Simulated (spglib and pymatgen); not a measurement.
Simulated powder pattern, Fe Kα, λ = 1.93735 Å (kinematic, ideal powder, no thermal factors, no anomalous dispersion; the 14 strongest lines at most, above 1 %, up to 2θ = 90°):

```
2θ (°)  I/Imax (%)
------  ----------
20.61           50
25.02          100
29.94           89
32.63           52
38.42           61
40.36           42
49.47           82
55.25           87
67.05           18
70.72           14
71.29           30
72.30           11
73.87           31
83.17           34
```

### Question
Pick the candidate that matches the pattern.
(A) LiMnF4, P2/c (No. 13), a = 4.4827 Å, b = 5.4152 Å, c = 5.2093 Å, α = γ = 90.00°, β = 93.81°
(B) LiMnF4, Cmmm (No. 65), a = 6.2314 Å, b = 6.5074 Å, c = 3.1068 Å, α = β = γ = 90.00°
(C) LiMnF4, C2/m (No. 12), a = 6.5632 Å, b = 6.2410 Å, c = 3.1188 Å, α = γ = 90.00°, β = 93.26°
(D) LiMnF4, C2/c (No. 15), a = 11.5410 Å, b = 5.3292 Å, c = 5.2812 Å, α = γ = 90.00°, β = 103.23°

### Answer
A, LiMnF4, P2/c (No. 13), a = 4.4827 Å, b = 5.4152 Å, c = 5.2093 Å, α = γ = 90.00°, β = 93.81°

Other candidates: LiMnF4, DFT-relaxed, Materials Project mp-1176621; LiMnF4, DFT-relaxed, Materials Project mp-776117; LiMnF4, DFT-relaxed, Materials Project mp-1176638.

Structure: Materials Project mp-1176628, relaxed with DFT. By spglib and pymatgen, symprec 0.01 Å.
